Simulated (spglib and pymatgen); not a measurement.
Space group Fmm2 (No. 42); a = 6.2363 Å, b = 24.0016 Å, c = 6.2509 Å, α = β = γ = 90.00°

```json
[
 {"atom": "Pb", "site": "8c", "symmetry": "m..", "x": "0.0000", "y": "0.3073", "z": "0.4980"},
 {"atom": "Se", "site": "8c", "symmetry": "m..", "x": "0.0000", "y": "0.1894", "z": "0.4850"}
]
```

### Question
List all atoms of the conventional cell.

### Answer
16 atoms, in fractional coordinates:

```
atom       x       y       z
----  ------  ------  ------
Pb    0.0000  0.1927  0.9980
Pb    0.0000  0.3073  0.4980
Pb    0.0000  0.6927  0.4980
Pb    0.0000  0.8073  0.9980
Pb    0.5000  0.1927  0.4980
Pb    0.5000  0.3073  0.9980
Pb    0.5000  0.6927  0.9980
Pb    0.5000  0.8073  0.4980
Se    0.0000  0.1894  0.4850
Se    0.0000  0.3106  0.9850
Se    0.0000  0.6894  0.9850
Se    0.0000  0.8106  0.4850
Se    0.5000  0.1894  0.9850
Se    0.5000  0.3106  0.4850
Se    0.5000  0.6894  0.4850
Se    0.5000  0.8106  0.9850
```

The structure is the DFT-relaxed one (GGA, GGA+U or r2SCAN) of Materials Project entry mp-22009. Worked out with spglib and pymatgen to 0.01 Å.
